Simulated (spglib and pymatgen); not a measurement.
```
ReF7
1.0
    5.05829     0.00000     0.00000
   -2.09924     4.64362     0.00000
   -0.50432    -0.41550     9.12546
Re F
2 14
Direct
  0.13919   0.86961   0.75242
  0.86081   0.13039   0.24758
  0.82564   0.58063   0.65308
  0.17436   0.41937   0.34692
  0.42899   0.15953   0.86403
  0.57101   0.84047   0.13597
  0.94366   0.72909   0.92177
  0.05634   0.27091   0.07823
  0.21662   0.15048   0.61149
  0.78338   0.84952   0.38851
  0.30297   0.63493   0.83809
  0.69703   0.36507   0.16191
  0.34651   0.78303   0.60978
  0.65349   0.21697   0.39022
  0.88691   0.05272   0.77714
  0.11309   0.94728   0.22286
```

Task: Find the space group, the conventional cell and the occupied Wyckoff positions.

Result: Triclinic, point group -1, Pearson symbol aP16; the primitive cell holds 16 atoms. Sites, in one of the equivalent choices of origin:

Space group P-1 (No. 2); a = 5.0583 Å, b = 5.0961 Å, c = 9.1488 Å, α = 91.07°, β = 93.16°, γ = 114.33°

| atom | site | symmetry | x | y | z |
|---|---|---|---|---|---|
| Re | 2i | 1 | 0.8608 | 0.1304 | 0.2476 |
| F | 2i | 1 | 0.1744 | 0.4194 | 0.3469 |
| F | 2i | 1 | 0.4290 | 0.1595 | 0.8640 |
| F | 2i | 1 | 0.0563 | 0.2709 | 0.0782 |
| F | 2i | 1 | 0.2166 | 0.1505 | 0.6115 |
| F | 2i | 1 | 0.6970 | 0.3651 | 0.1619 |
| F | 2i | 1 | 0.6535 | 0.2170 | 0.3902 |
| F | 2i | 1 | 0.1131 | 0.9473 | 0.2229 |

The structure is the DFT-relaxed one (GGA, GGA+U or r2SCAN) of Materials Project entry mp-643265. (spglib and pymatgen; tolerance 0.01 Å.)
